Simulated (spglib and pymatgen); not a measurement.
Space group C2/m (No. 12); a = 13.877 Å, b = 7.700 Å, c = 7.363 Å, α = γ = 90.00°, β = 104.78°

```json
[
 {"atom": "K", "site": "4i", "symmetry": "m", "x": "0.1077", "y": "0.0000", "z": "0.7681"},
 {"atom": "K", "site": "4i", "symmetry": "m", "x": "0.3578", "y": "0.0000", "z": "0.1484"},
 {"atom": "V", "site": "8j", "symmetry": "1", "x": "0.1458", "y": "0.2536", "z": "0.3179"},
 {"atom": "O", "site": "8j", "symmetry": "1", "x": "0.0256", "y": "0.2870", "z": "0.2809"},
 {"atom": "F", "site": "4i", "symmetry": "m", "x": "0.1398", "y": "0.0000", "z": "0.3767"},
 {"atom": "F", "site": "4i", "symmetry": "m", "x": "0.1857", "y": "0.5000", "z": "0.2734"},
 {"atom": "F", "site": "8j", "symmetry": "1", "x": "0.3089", "y": "0.2148", "z": "0.4037"},
 {"atom": "F", "site": "8j", "symmetry": "1", "x": "0.1650", "y": "0.2006", "z": "0.0773"}
]
```

**Question.** Expand the sites to the full conventional cell.

**Answer.** 48 atoms, in fractional coordinates:

```
atom       x       y       z
----  ------  ------  ------
K     0.1077  0.0000  0.7681
K     0.3923  0.5000  0.2319
K     0.6077  0.5000  0.7681
K     0.8923  0.0000  0.2319
K     0.1422  0.5000  0.8516
K     0.3578  0.0000  0.1484
K     0.6422  0.0000  0.8516
K     0.8578  0.5000  0.1484
V     0.1458  0.2536  0.3179
V     0.1458  0.7464  0.3179
V     0.3542  0.2464  0.6821
V     0.3542  0.7536  0.6821
V     0.6458  0.2464  0.3179
V     0.6458  0.7536  0.3179
V     0.8542  0.2536  0.6821
V     0.8542  0.7464  0.6821
O     0.0256  0.2870  0.2809
O     0.0256  0.7130  0.2809
O     0.4744  0.2130  0.7191
O     0.4744  0.7870  0.7191
O     0.5256  0.2130  0.2809
O     0.5256  0.7870  0.2809
O     0.9744  0.2870  0.7191
O     0.9744  0.7130  0.7191
F     0.1398  0.0000  0.3767
F     0.3602  0.5000  0.6233
F     0.6398  0.5000  0.3767
F     0.8602  0.0000  0.6233
F     0.1857  0.5000  0.2734
F     0.3143  0.0000  0.7266
F     0.6857  0.0000  0.2734
F     0.8143  0.5000  0.7266
F     0.1911  0.2852  0.5963
F     0.1911  0.7148  0.5963
F     0.3089  0.2148  0.4037
F     0.3089  0.7852  0.4037
F     0.6911  0.2148  0.5963
F     0.6911  0.7852  0.5963
F     0.8089  0.2852  0.4037
F     0.8089  0.7148  0.4037
F     0.1650  0.2006  0.0773
F     0.1650  0.7994  0.0773
F     0.3350  0.2994  0.9227
F     0.3350  0.7006  0.9227
F     0.6650  0.2994  0.0773
F     0.6650  0.7006  0.0773
F     0.8350  0.2006  0.9227
F     0.8350  0.7994  0.9227
```

Structure: Materials Project mp-1192089, relaxed with DFT. Worked out with spglib and pymatgen to 0.01 Å.
